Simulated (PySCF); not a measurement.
Gas-phase reaction: GaOH + H2 + 2 O ⇌ Ga(OH)3

Method: PySCF energies plus ideal-gas RRHO corrections (1 bar). † marks an energy on the PBE0/def2-TZVP geometry and frequencies; other levels use their own. 6-31G* has spherical d functions here. Open shells (unrestricted): O (multiplicity 3); the rest are closed-shell singlets. Spin-orbit splitting is ignored; it lowers the true energy and changes the entropy of O. B3LYP is the form with VWN-RPA correlation. Ga: all electrons, no relativistic terms. GaOH, Ga(OH)3: computed as isolated molecules; such fragments, hydroxides, amides, oligomers or adducts are transient or little studied in the gas.

B3LYP/6-31G* gives ΔH°(298 K) = -973 kJ.

Task: What do BLYP/def2-TZVP†, LDA/def2-TZVP†, B3LYP/def2-TZVP† give?

Result: BLYP/def2-TZVP†: -1033 kJ; LDA/def2-TZVP†: -1336 kJ; B3LYP/def2-TZVP†: -1023 kJ. For scale, ΔH°(298 K) is -973 kJ at this level, -1067 kJ at ωB97M-V/def2-TZVP†, and runs from -1686 to -581 kJ over the 19 levels computed († marks an energy on the PBE0/def2-TZVP geometry).
